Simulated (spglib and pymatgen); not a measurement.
Space group Pbam (No. 55); a = 5.4865 Å, b = 10.4925 Å, c = 3.9490 Å, α = β = γ = 90.00°

```json
[
 {"atom": "Ge", "site": "4h", "symmetry": "..m", "x": "0.0921", "y": "0.1556", "z": "0.5000"},
 {"atom": "Ge", "site": "2c", "symmetry": "..2/m", "x": "0.0000", "y": "0.5000", "z": "0.0000"},
 {"atom": "Rh", "site": "4g", "symmetry": "..m", "x": "0.3400", "y": "0.2146", "z": "0.0000"},
 {"atom": "Rh", "site": "4h", "symmetry": "..m", "x": "0.1645", "y": "0.3917", "z": "0.5000"},
 {"atom": "Rh", "site": "2a", "symmetry": "..2/m", "x": "0.0000", "y": "0.0000", "z": "0.0000"}
]
```

List the spots of the zero-order Laue zone for the beam along [111].

one of each Friedel pair, out to 0.97 1/Å (kinematic intensities, thin crystal, no double diffraction; above 0.5 % of the strongest):

```json
[
 {"hkl": "1 -2 1", "g (1/Å)": "0.366", "d (Å)": "2.735", "I (%)": "24"},
 {"hkl": "2 -2 0", "g (1/Å)": "0.411", "d (Å)": "2.431", "I (%)": "32"},
 {"hkl": "2 -1 -1", "g (1/Å)": "0.454", "d (Å)": "2.203", "I (%)": "100"},
 {"hkl": "2 -3 1", "g (1/Å)": "0.528", "d (Å)": "1.894", "I (%)": "0.8"},
 {"hkl": "3 -3 0", "g (1/Å)": "0.617", "d (Å)": "1.621", "I (%)": "9.5"},
 {"hkl": "2 0 -2", "g (1/Å)": "0.624", "d (Å)": "1.603", "I (%)": "0.7"},
 {"hkl": "3 -2 -1", "g (1/Å)": "0.632", "d (Å)": "1.582", "I (%)": "4.1"},
 {"hkl": "3 -4 1", "g (1/Å)": "0.713", "d (Å)": "1.402", "I (%)": "1.7"},
 {"hkl": "2 -4 2", "g (1/Å)": "0.731", "d (Å)": "1.368", "I (%)": "6.9"},
 {"hkl": "3 -1 -2", "g (1/Å)": "0.751", "d (Å)": "1.331", "I (%)": "12"},
 {"hkl": "1 2 -3", "g (1/Å)": "0.804", "d (Å)": "1.244", "I (%)": "6.0"},
 {"hkl": "4 -4 0", "g (1/Å)": "0.823", "d (Å)": "1.215", "I (%)": "13"},
 {"hkl": "2 1 -3", "g (1/Å)": "0.848", "d (Å)": "1.179", "I (%)": "28"},
 {"hkl": "4 -5 1", "g (1/Å)": "0.907", "d (Å)": "1.102", "I (%)": "2.5"},
 {"hkl": "4 -2 -2", "g (1/Å)": "0.908", "d (Å)": "1.101", "I (%)": "14"},
 {"hkl": "2 -5 3", "g (1/Å)": "0.968", "d (Å)": "1.033", "I (%)": "1.2"}
]
```

Structure: Materials Project mp-624221, relaxed with DFT. (spglib and pymatgen; tolerance 0.01 Å.)
